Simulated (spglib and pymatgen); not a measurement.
# CoGeTe in Pbca

Space group Pbca (No. 61); a = 6.166 Å, b = 6.209 Å, c = 11.113 Å, α = β = γ = 90.00°

| atom | site | symmetry | x | y | z |
|---|---|---|---|---|---|
| Co | 8c | 1 | 0.0003 | 0.1101 | 0.3890 |
| Ge | 8c | 1 | 0.1632 | 0.2743 | 0.0685 |
| Te | 8c | 1 | 0.1182 | 0.4901 | 0.3248 |

Describe the stacking of atomic layers parallel to (100) and the surface mesh of an ideal cut.

Surface mesh 6.209 Å × 11.113 Å, angle 90.0°, area 69.00 Å². The stacking repeats (up to a lateral shift) every 6.166 Å. Layers (atoms within 0.1 Å grouped), per mesh:

```
layer  height (Å)  atoms  gap to next (Å)
-----  ----------  -----  ---------------
1            0.00    Ge2             0.28
2            0.28    Te2             0.73
3            1.01    Co4             0.73
4            1.74    Te2             0.28
5            2.01    Ge2             1.07
6            3.08    Ge2             0.28
7            3.36    Te2             0.73
8            4.09    Co4             0.73
9            4.82    Te2             0.28
10           5.10    Ge2             1.07
```

The structure is the DFT-relaxed one (GGA, GGA+U or r2SCAN) of Materials Project entry mp-3715. Analysis: spglib and pymatgen, 0.01 Å.
